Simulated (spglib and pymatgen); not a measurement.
## Ba$_{4}$Ru$_{3}$O$_{10}$: a form to analyse

Data:

```cif
data_Ba8O20Ru6
_chemical_formula_sum 'Ba8 Ru6 O20'
_space_group_name_H-M_alt 'P 1'
_space_group_IT_number 1
_cell_length_a 7.32046
_cell_length_b 13.30401
_cell_length_c 5.85738
_cell_angle_alpha 90.000
_cell_angle_beta 113.207
_cell_angle_gamma 90.000
loop_
_space_group_symop_operation_xyz
  'x, y, z'
loop_
_atom_site_label
_atom_site_type_symbol
_atom_site_fract_x
_atom_site_fract_y
_atom_site_fract_z
_atom_site_occupancy
Ba1 Ba 0.92900 0.36020 0.96560 1
Ba2 Ba 0.07100 0.63980 0.03440 1
Ba3 Ba 0.07100 0.86020 0.53440 1
Ba4 Ba 0.92900 0.13980 0.46560 1
Ba5 Ba 0.48240 0.88910 0.24020 1
Ba6 Ba 0.51760 0.11090 0.75980 1
Ba7 Ba 0.51760 0.38910 0.25980 1
Ba8 Ba 0.48240 0.61090 0.74020 1
Ru1 Ru 0.00000 0.50000 0.50000 1
Ru2 Ru 0.00000 0.00000 0.00000 1
Ru3 Ru 0.75260 0.64910 0.37410 1
Ru4 Ru 0.24740 0.35090 0.62590 1
Ru5 Ru 0.24740 0.14910 0.12590 1
Ru6 Ru 0.75260 0.85090 0.87410 1
O1 O 0.92880 0.34940 0.46970 1
O2 O 0.07120 0.65060 0.53030 1
O3 O 0.07120 0.84940 0.03030 1
O4 O 0.92880 0.15060 0.96970 1
O5 O 0.21760 0.46300 0.37590 1
O6 O 0.78240 0.53700 0.62410 1
O7 O 0.78240 0.96300 0.12410 1
O8 O 0.21760 0.03700 0.87590 1
O9 O 0.21940 0.46640 0.83910 1
O10 O 0.78060 0.53360 0.16090 1
O11 O 0.78060 0.96640 0.66090 1
O12 O 0.21940 0.03360 0.33910 1
O13 O 0.53670 0.35320 0.76770 1
O14 O 0.46330 0.64680 0.23230 1
O15 O 0.46330 0.85320 0.73230 1
O16 O 0.53670 0.14680 0.26770 1
O17 O 0.24190 0.24720 0.37930 1
O18 O 0.75810 0.75280 0.62070 1
O19 O 0.75810 0.74720 0.12070 1
O20 O 0.24190 0.25280 0.87930 1
```

**Question.** Determine the space group and list the independent atoms.

**Answer.** Monoclinic, point group 2/m, Pearson symbol mP34; the primitive cell holds 34 atoms. Sites, in one of the equivalent choices of origin:

Space group P2₁/c (No. 14); a = 7.320 Å, b = 13.304 Å, c = 5.857 Å, α = 90.00°, β = 113.21°, γ = 90.00°

| atom | site | symmetry | x | y | z |
|---|---|---|---|---|---|
| Ba | 4e | 1 | 0.0710 | 0.6398 | 0.0344 |
| Ba | 4e | 1 | 0.5176 | 0.3891 | 0.2598 |
| Ru | 2a | -1 | 0.0000 | 0.0000 | 0.0000 |
| Ru | 4e | 1 | 0.2474 | 0.1491 | 0.1259 |
| O | 4e | 1 | 0.0712 | 0.8494 | 0.0303 |
| O | 4e | 1 | 0.2176 | 0.4630 | 0.3759 |
| O | 4e | 1 | 0.2194 | 0.0336 | 0.3391 |
| O | 4e | 1 | 0.5367 | 0.1468 | 0.2677 |
| O | 4e | 1 | 0.2419 | 0.2472 | 0.3793 |

Coordinates from mp-1200068 of the Materials Project (computed, not measured). Worked out with spglib and pymatgen to 0.01 Å.
